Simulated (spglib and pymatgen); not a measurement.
**Ca3Zn in Cmcm**

Space group Cmcm (No. 63); a = 4.195 Å, b = 13.287 Å, c = 9.890 Å, α = β = γ = 90.00°

```tsv
atom	site	symmetry	x	y	z
Ca	4c	m2m	0.0000	0.4294	0.2500
Ca	8f	m..	0.0000	0.1432	0.0624
Zn	4c	m2m	0.0000	0.2458	0.7500
```

Task: Generate every atomic position in the conventional cell.

Result: 16 atoms, in fractional coordinates:

```csv
atom,x,y,z
Ca,0.0000,0.4294,0.2500
Ca,0.0000,0.5706,0.7500
Ca,0.5000,0.0706,0.7500
Ca,0.5000,0.9294,0.2500
Ca,0.0000,0.1432,0.0624
Ca,0.0000,0.1432,0.4376
Ca,0.0000,0.8568,0.5624
Ca,0.0000,0.8568,0.9376
Ca,0.5000,0.3568,0.5624
Ca,0.5000,0.3568,0.9376
Ca,0.5000,0.6432,0.0624
Ca,0.5000,0.6432,0.4376
Zn,0.0000,0.2458,0.7500
Zn,0.0000,0.7542,0.2500
Zn,0.5000,0.2542,0.2500
Zn,0.5000,0.7458,0.7500
```

Coordinates from mp-30485 of the Materials Project (computed, not measured). Worked out with spglib and pymatgen to 0.01 Å.
